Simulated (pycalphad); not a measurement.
An equivalent pycalphad script:

```python
from pycalphad import Database, equilibrium, calculate, variables as v
import numpy as np
db = Database('COST507.tdb')
comps = ['MN', 'AL', 'VA']
phases = ['AL11MN4', 'AL12MN', 'AL4MN', 'AL6MN', 'AL8MN5_D810', 'BCC_A2', 'CBCC_A12', 'CUB_A13', 'FCC_A1', 'HCP_A3', 'LIQUID']
eq = equilibrium(db, comps, phases, {v.X('AL'): 0.405, v.T: np.arange(2200, 499, -50), v.P: 101325, v.N: 1}, output=['HM', 'SM'])
```

Computed with pycalphad from the COST 507 light-alloy database (1999), at 1 atm. The data set is of 1999 and partly superseded. Phase fractions are per mole of atoms. Kinetics are ignored, which matters at the lower temperatures.

Results at three of the temperatures:

```
T = 2150.00 K, P = 101325 Pa, N = 1 mol of atoms
G = -166712 J/mol, H = 67155 J/mol, S = 108.78 J/(mol K)  (SER reference)
chemical potentials (J/mol): Mn -170702, Al -160850
phase             fraction      x(Mn)      x(Al)
LIQUID              1.0000     0.5950     0.4050
```

```
T = 1450.00 K, P = 101325 Pa, N = 1 mol of atoms
G = -96684 J/mol, H = 18823 J/mol, S = 79.66 J/(mol K)  (SER reference)
chemical potentials (J/mol): Mn -97280, Al -95810
phase             fraction      x(Mn)      x(Al)
HCP_A3              1.0000     0.5950     0.4050
```

```
T = 900.00 K, P = 101325 Pa, N = 1 mol of atoms
G = -58134 J/mol, H = -4514 J/mol, S = 59.58 J/(mol K)  (SER reference)
chemical potentials (J/mol): Mn -55620, Al -61829
phase             fraction      x(Mn)      x(Al)
CUB_A13             1.0000     0.5950     0.4050
```

Changes of the phase set, refined by bisection:

| T (K) | phases above | phases below |
|---|---|---|
| 1525.3 | LIQUID | BCC_A2 + LIQUID |
| 1522.2 | BCC_A2 + LIQUID | HCP_A3 + LIQUID |
| 1491.9 | HCP_A3 + LIQUID | HCP_A3 |
| 1218.1 | HCP_A3 | BCC_A2 + HCP_A3 |
| 1207.0 | BCC_A2 + HCP_A3 | CUB_A13 + HCP_A3 |
| 1157.7 | CUB_A13 + HCP_A3 | CUB_A13 |

BCC_A2 is bcc; HCP_A3 is hcp; CUB_A13 is β-Mn. The hcp model here describes the intermediate ε phase of Al-Mn.
